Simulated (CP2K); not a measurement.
CP2K 2026.2, DFT, PBE, Gaussian and plane waves, DZVP-MOLOPT bases, GTH-PBE potentials: diamond-structure Si, atoms displaced (Si8), 8 atoms. Basis and mesh were picked for this test and aren't claimed converged.

```text
&GLOBAL
  PROJECT run
  RUN_TYPE ENERGY_FORCE
  PRINT_LEVEL LOW
  &TIMINGS
    THRESHOLD 0.005
  &END TIMINGS
&END GLOBAL
&FORCE_EVAL
  METHOD Quickstep
  &DFT
    BASIS_SET_FILE_NAME BASIS_MOLOPT
    POTENTIAL_FILE_NAME GTH_POTENTIALS
    &QS
      METHOD GPW
      EPS_DEFAULT 1.0E-12
    &END QS
    &MGRID
      CUTOFF 280
      REL_CUTOFF 50
    &END MGRID
    &XC
      &XC_FUNCTIONAL PBE
      &END XC_FUNCTIONAL
    &END XC
    &SCF
      SCF_GUESS ATOMIC
      EPS_SCF 1.0E-6
      MAX_SCF 150
      &DIAGONALIZATION
        ALGORITHM STANDARD
      &END DIAGONALIZATION
      &MIXING
        METHOD BROYDEN_MIXING
        ALPHA 0.4
        NBUFFER 8
      &END MIXING
    &END SCF
    &KPOINTS
      SCHEME MONKHORST-PACK 4 4 4
      GAMMA_CENTERED T
      PARALLEL_GROUP_SIZE 32
    &END KPOINTS
  &END DFT
  &SUBSYS
    &CELL
      A 5.43100000 0.00000000 0.00000000
      B 0.00000000 5.43100000 0.00000000
      C 0.00000000 0.00000000 5.43100000
    &END CELL
    &COORD
      SCALED
      Si 0.99695600 0.99020500 0.99710500
      Si 0.25265700 0.24695400 0.25978300
      Si 0.99966800 0.50018600 0.49700500
      Si 0.24951900 0.75321900 0.75038500
      Si 0.49908600 0.99093800 0.49041900
      Si 0.75046700 0.25395900 0.74939300
      Si 0.49757400 0.49925100 0.99939800
      Si 0.74887400 0.75136600 0.25022500
    &END COORD
    &KIND Si
      ELEMENT Si
      BASIS_SET DZVP-MOLOPT-SR-GTH-q4
      POTENTIAL GTH-PBE-q4
    &END KIND
  &END SUBSYS
  &PRINT
    &FORCES ON
      NDIGITS 10
    &END FORCES
  &END PRINT
&END FORCE_EVAL
```

```bash
OMP_NUM_THREADS=1 mpirun -np 32 cp2k.psmp -i run.inp
```

The program reports basis functions: 104.

It runs on a single node (Intel Xeon 6 (Granite Rapids), 96 cores on 1 socket, 2 hardware threads a core, 3 L3 cache groups, 3 NUMA nodes).

On 32 ranks this takes 4.1 s. Times are wall-clock medians of two to five runs, from launch to exit, with nothing else on the machine. Unless noted, each process is bound to its own block of adjacent cores. The times hold for this build (conda-forge: MPICH, OpenMP, OpenBLAS, FFTW, ScaLAPACK, ELPA, COSMA, DBCSR on BLAS). Scratch files lie in a memory file system.

### Question
What should be changed to get the same answer (within 1.0 meV/atom in energy, 10 meV/Å in forces (largest component)) sooner? Keep to 32 cores.

### Answer
One answer among several that fit: going from KPOINTS/PARALLEL_GROUP_SIZE = 32 to KPOINTS/PARALLEL_GROUP_SIZE = 8, one of the fastest among the values tried that keep the result.

```diff
-      PARALLEL_GROUP_SIZE 32
+      PARALLEL_GROUP_SIZE 8
```

Time: 4.1 s to 2.6 s (1.6× as fast). The largest move is in dense diagonalisation and Cholesky (ELPA, syevd, cholesky): 1.6 s to 0.28 s. The own time of cp_cfm_heevd_base goes from 1.4 s to 0.22 s, most of the change. These two results differ by: energy under 0.001 meV/atom, forces (largest component) equal as printed. Others tried: KPOINTS/PARALLEL_GROUP_SIZE = -1 (default) (2.6 s); KPOINTS/PARALLEL_GROUP_SIZE = 0 (4.1 s). Launch, exit and the like take 1.2 s of the 2.6 s. 2 further settings of this study gave no repeated timing (cut by our limit, run once, or disturbed).
